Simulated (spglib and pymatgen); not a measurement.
**PrMn7O12: a form to analyse**

Space group R-3, hexagonal axes (No. 148); a = b = 10.750 Å, c = 6.560 Å, α = β = 90.00°, γ = 120.00°

| atom | site | symmetry | x | y | z |
|---|---|---|---|---|---|
| Pr | 3a | -3. | 0.0000 | 0.0000 | 0.0000 |
| Mn | 9e | -1 | 0.0000 | 0.5000 | 0.0000 |
| Mn | 3b | -3. | 0.0000 | 0.0000 | 0.5000 |
| Mn | 9d | -1 | 0.5000 | 0.5000 | 0.5000 |
| O | 18f | 1 | 0.2205 | 0.2662 | 0.0850 |
| O | 18f | 1 | 0.1532 | 0.0084 | 0.3231 |

Q: Which reflections appear in the electron diffraction pattern down [112]?

A: one of each Friedel pair, out to 0.72 1/Å (kinematic intensities, thin crystal, no double diffraction; above 0.5 % of the strongest):

| hkl | g (1/Å) | d (Å) | I (%) |
|---|---|---|---|
| 2 0 -1 | 0.263 | 3.796 | 0.6 |
| 3 -3 0 | 0.322 | 3.103 | 0.7 |
| 4 0 -2 | 0.527 | 1.898 | 100 |
| 4 -6 1 | 0.588 | 1.699 | 1.0 |
| 6 -6 0 | 0.644 | 1.552 | 62 |
| 2 -6 2 | 0.645 | 1.550 | 68 |
| 7 -3 -2 | 0.721 | 1.387 | 0.8 |

The structure is the DFT-relaxed one (GGA, GGA+U or r2SCAN) of Materials Project entry mp-1205396. Analysis: spglib and pymatgen, 0.01 Å.
